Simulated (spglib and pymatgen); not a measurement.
Space group P6₃/mmc (No. 194); a = b = 3.3436 Å, c = 11.5809 Å, α = β = 90.00°, γ = 120.00°

| atom | site | symmetry | x | y | z |
|---|---|---|---|---|---|
| Nb | 4f | 3m. | 0.3333 | 0.6667 | 0.0947 |
| C | 2a | -3m. | 0.0000 | 0.0000 | 0.0000 |
| S | 2d | -6m2 | 0.6667 | 0.3333 | 0.2500 |

Question: What layers does a cut along (110) meet, and what is the surface unit cell?

Answer: Surface mesh 5.791 Å × 11.581 Å, angle 90.0°, area 67.07 Å². The stacking repeats (up to a lateral shift) every 1.672 Å. Layers (atoms within 0.1 Å grouped), per mesh:

```json
[
 {"layer": "1", "height (Å)": "0.00", "atoms": "Nb4 S2 C2", "gap to next (Å)": "1.67"}
]
```

The structure is the DFT-relaxed one (GGA, GGA+U or r2SCAN) of Materials Project entry mp-9988. Worked out with spglib and pymatgen to 0.01 Å.
